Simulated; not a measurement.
## Ge (diamond structure), cut as (100) film, 12 layers, dihydride, biaxial strain -1 %

Cell contents Ge12H4 (16 atoms). Periodic boundary conditions, with empty space along the open directions.

These are PBE (plane waves to 420 eV, PAW) values and carry that method's errors.

k-points: Γ-centred 7×7×1 mesh; occupations: Fermi-Dirac, 0.020 eV; spin polarisation not allowed. Spin-orbit coupling is left out.

 The relaxation kept the symmetry of its start, so a lower minimum of less symmetry isn't excluded. The in-plane lattice is held at the strain named.

```json
{
  "electronic_character": "not metallic",
  "Kohn-Sham band gap": "0.65 eV",
  "character of the gap on the mesh and a band path of the cell's zone": "indirect",
  "k-point of the valence-band top (reciprocal lattice units)": "(0.000, 0.000, 0.000)",
  "k-point of the conduction-band bottom (reciprocal lattice units)": "(0.000, 0.500, 0.000)",
  "weight_of_the_highest_filled_level_on_the_outer_atoms_and_the_ending": "0.12",
  "weight_of_the_lowest_empty_level_on_the_outer_atoms_and_the_ending": "0.15",
  "hole_mass_of_the_top_band_at_the_zone_centre": "3.1 mₑ along the first reciprocal vector, 0.061 mₑ along the second reciprocal vector",
  "excess energy per atom over the reference cells Ge2 and H2 (static energies, no zero-point motion)": "0.074 eV/atom",
  "excess_energy_per_area_of_one_face": "0.58 J/m²",
  "change_of_bonding_against_the_cut": "none",
  "number of neighbours within 2.973 Å (ending not counted)": "2 for 2 atoms, 4 for 10 atoms",
  "mean Ge-Ge distance (least to greatest)": "2.476 Å (2.455 to 2.482)",
  "cost_of_relaxation_and_final_run": "about 0.2 core-hours (a rough figure)"
}
```
